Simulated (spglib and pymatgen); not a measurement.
Space group Pmn2₁ (No. 31); a = 6.281 Å, b = 5.415 Å, c = 4.915 Å, α = 90.00°, β = 90.00°, γ = 90.00°

```
atom  site  symmetry       x       y       z
----  ----  --------  ------  ------  ------
Li      4b         1  0.2471  0.6675  0.0099
Li      2a       m..  0.5000  0.1660  0.0116
V       2a       m..  0.0000  0.1694  0.0010
O       4b         1  0.2261  0.3202  0.1111
O       2a       m..  0.0000  0.1724  0.6514
O       2a       m..  0.0000  0.8669  0.1098
```

The cell is strained by -3 % along [001]; perpendicular directions and fractional coordinates are kept.

Question: What space group results, and how do the sites split?

Answer: Orthorhombic, point group mm2 (order 4, from 4), Pearson symbol oP16. Sites in one of the equivalent settings:

Space group Pmn2₁ (No. 31); a = 6.281 Å, b = 5.415 Å, c = 4.767 Å, α = β = γ = 90.00°

```tsv
atom	site	symmetry	x	y	z
Li	4b	1	0.2471	0.6675	0.0099
Li	2a	m..	0.5000	0.1660	0.0116
V	2a	m..	0.0000	0.1694	0.0010
O	4b	1	0.2261	0.3202	0.1111
O	2a	m..	0.0000	0.1724	0.6514
O	2a	m..	0.0000	0.8669	0.1098
```

Coordinates from mp-19219 of the Materials Project (computed, not measured). Worked out with spglib and pymatgen to 0.01 Å.
